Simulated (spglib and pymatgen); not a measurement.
This cell was written in a non-standard basis with a shifted origin.

```yaml
crystal:
  lattice:
    - [3.24534, 2.38105, -0.37731]
    - [6.75134, -3.10308, -4.82947]
    - [-0.71871, 7.85300, 0.05813]
  atoms:
    - { symbol: Fe, position: [0.50821, 0.51402, 0.05480] }
    - { symbol: Fe, position: [0.00821, 0.01402, 0.55480] }
    - { symbol: Si, position: [0.67341, 0.01402, 0.38960] }
    - { symbol: Si, position: [0.84301, 0.51402, 0.22000] }
    - { symbol: Sm, position: [0.19815, 0.01402, 0.86486] }
    - { symbol: Sm, position: [0.31827, 0.51402, 0.74474] }
```

### Question
Reduce this cell to its standard setting and name the space group.

### Answer
Tetragonal, point group 4/mmm, Pearson symbol tP6; the primitive cell holds 6 atoms. Sites, in one of the equivalent choices of origin:

Space group P4/nmm, origin choice 1 (No. 129); a = b = 4.043 Å, c = 6.771 Å, α = β = γ = 90.00°

| atom | site | symmetry | x | y | z |
|---|---|---|---|---|---|
| Sm | 2c | 4mm | 0.0000 | 0.5000 | 0.3101 |
| Fe | 2a | -4m2 | 0.0000 | 0.0000 | 0.0000 |
| Si | 2c | 4mm | 0.5000 | 0.0000 | 0.1652 |

Structure: Materials Project mp-1019100, relaxed with DFT. Analysis: spglib and pymatgen, 0.01 Å.
